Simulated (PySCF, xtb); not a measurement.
Bonds broken one at a time in the series C F-Cl. All species are isolated molecules in the gas phase. Strings in code marks are SMILES.

Quantity: homolytic bond dissociation enthalpy at 298 K (no spin–orbit term), in eV. Enthalpy corrections at 298 K come from GFN2-xTB frequencies (xtb).

Level 1: PBE0-D3(BJ)/def2-TZVP (PySCF)
Level 2: ωB97X-D3(BJ)/def2-TZVP // PBE0-D3(BJ)/def2-TZVP (PySCF)
Level 3: HF/3-21G // PBE0-D3(BJ)/def2-TZVP (PySCF)
Level 4: HF/6-31G* // PBE0-D3(BJ)/def2-TZVP (PySCF)

```json
[
 {"species": "C–Cl bond of `FC(Cl)(Cl)Cl`, giving `F[C](Cl)Cl` and `[Cl]`", "level 1": "…", "level 2": "3.27", "level 3": "…", "level 4": "…"},
 {"species": "F–C bond of `FC(Cl)(Cl)Cl`, giving `Cl[C](Cl)Cl` and `[F]`", "level 1": "4.41", "level 2": "4.49", "level 3": "2.40", "level 4": "2.64"},
 {"species": "F–C bond of `FC(F)(F)Cl`, giving `F[C](F)Cl` and `[F]`", "level 1": "…", "level 2": "5.25", "level 3": "3.27", "level 4": "3.61"},
 {"species": "F–C bond of `FC(F)(F)F`, giving `F[C](F)F` and `[F]`", "level 1": "5.50", "level 2": "5.56", "level 3": "3.71", "level 4": "4.00"},
 {"species": "C–Cl bond of `FC(F)(Cl)Cl`, giving `F[C](F)Cl` and `[Cl]`", "level 1": "…", "level 2": "3.53", "level 3": "1.32", "level 4": "1.97"},
 {"species": "F–C bond of `FC(F)(Cl)Cl`, giving `F[C](Cl)Cl` and `[F]`", "level 1": "4.83", "level 2": "4.90", "level 3": "…", "level 4": "3.17"},
 {"species": "Cl–C bond of `ClC(Cl)(Cl)Cl`, giving `Cl[C](Cl)Cl` and `[Cl]`", "level 1": "2.87", "level 2": "2.97", "level 3": "1.25", "level 4": "1.31"},
 {"species": "C–Cl bond of `FC(F)(F)Cl`, giving `F[C](F)F` and `[Cl]`", "level 1": "3.74", "level 2": "…", "level 3": "1.44", "level 4": "…"}
]
```

### Question
What belongs in the gaps?

### Answer

- C–Cl bond of `FC(Cl)(Cl)Cl`, giving `F[C](Cl)Cl` and `[Cl]`, level 1: 3.20
- C–Cl bond of `FC(Cl)(Cl)Cl`, giving `F[C](Cl)Cl` and `[Cl]`, level 3: 1.29
- C–Cl bond of `FC(Cl)(Cl)Cl`, giving `F[C](Cl)Cl` and `[Cl]`, level 4: 1.67
- F–C bond of `FC(F)(F)Cl`, giving `F[C](F)Cl` and `[F]`, level 1: 5.19
- C–Cl bond of `FC(F)(Cl)Cl`, giving `F[C](F)Cl` and `[Cl]`, level 1: 3.48
- F–C bond of `FC(F)(Cl)Cl`, giving `F[C](Cl)Cl` and `[F]`, level 3: 2.86
- C–Cl bond of `FC(F)(F)Cl`, giving `F[C](F)F` and `[Cl]`, level 2: 3.77
- C–Cl bond of `FC(F)(F)Cl`, giving `F[C](F)F` and `[Cl]`, level 4: 2.25
